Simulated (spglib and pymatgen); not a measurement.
Space group Pnma (No. 62); a = 9.3566 Å, b = 4.6711 Å, c = 18.2498 Å, α = β = γ = 90.00°

```
atom  site  symmetry       x       y       z
----  ----  --------  ------  ------  ------
Ba      4c       .m.  0.2717  0.2500  0.4571
Ba      4c       .m.  0.0853  0.7500  0.2128
Mn      4c       .m.  0.3654  0.2500  0.1361
Te      4c       .m.  0.0037  0.7500  0.4016
Se      4c       .m.  0.1249  0.2500  0.0734
Se      4c       .m.  0.3215  0.2500  0.2716
```

The cell is strained by +3 % along [001]; perpendicular directions and fractional coordinates are kept.

Task: Give the symmetry of the changed crystal and its independent sites.

Result: Orthorhombic, point group mmm (order 8, from 8), Pearson symbol oP24. Geometry alone; nothing is said of energy. Sites in one of the equivalent settings:

Space group Pnma (No. 62); a = 9.357 Å, b = 4.671 Å, c = 18.797 Å, α = β = γ = 90.00°

```json
[
 {"atom": "Ba", "site": "4c", "symmetry": ".m.", "x": "0.2717", "y": "0.2500", "z": "0.4571"},
 {"atom": "Ba", "site": "4c", "symmetry": ".m.", "x": "0.0853", "y": "0.7500", "z": "0.2128"},
 {"atom": "Mn", "site": "4c", "symmetry": ".m.", "x": "0.3654", "y": "0.2500", "z": "0.1361"},
 {"atom": "Te", "site": "4c", "symmetry": ".m.", "x": "0.0037", "y": "0.7500", "z": "0.4016"},
 {"atom": "Se", "site": "4c", "symmetry": ".m.", "x": "0.1249", "y": "0.2500", "z": "0.0734"},
 {"atom": "Se", "site": "4c", "symmetry": ".m.", "x": "0.3215", "y": "0.2500", "z": "0.2716"}
]
```

Coordinates from mp-1228544 of the Materials Project (computed, not measured). (spglib and pymatgen; tolerance 0.01 Å.)
